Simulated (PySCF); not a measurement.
Gas-phase reaction: AlCl₃ + 3 H₂O₂ → Al(OH)₃ + 3 HCl + 3 O

Method: PySCF energies (xtb for GFN2) plus ideal-gas RRHO corrections (1 bar). † marks an energy on the PBE0/def2-TZVP geometry and frequencies; other levels use their own. CCSD(T) freezes the core. 6-31G* has spherical d functions here. Open shells (unrestricted): O (multiplicity 3); the rest are closed-shell singlets. GFN2 has no spin-polarisation term. Spin-orbit splitting is ignored; it lowers the true energy and changes the entropy of O. B3LYP is the form with VWN-RPA correlation. Al(OH)₃: computed as isolated molecules; such fragments, hydroxides, amides, oligomers or adducts are transient or little studied in the gas. CCSD(T) isn't extrapolated to the basis-set limit. Warning, point group unlike the PBE0 one: H₂O₂ (GFN2-xTB).

```
level               ΔH°(298 K), kJ
------------------  --------------
B3LYP/6-31G*                     …
BLYP/def2-TZVP†                537
CCSD(T)/def2-SVP†              376
GFN2-xTB                         …
HF/def2-TZVP†                 -233
PBE/def2-TZVP†                   …
PBE0/def2-TZVP                   …
r2SCAN/def2-TZVP†              500
ωB97X-V/def2-TZVP†             500
```

### Question
Some entries are withheld; supply them.

### Answer

- B3LYP/6-31G*, ΔH°(298 K), kJ: 503
- GFN2-xTB, ΔH°(298 K), kJ: 1674
- PBE/def2-TZVP†, ΔH°(298 K), kJ: 625
- PBE0/def2-TZVP, ΔH°(298 K), kJ: 490
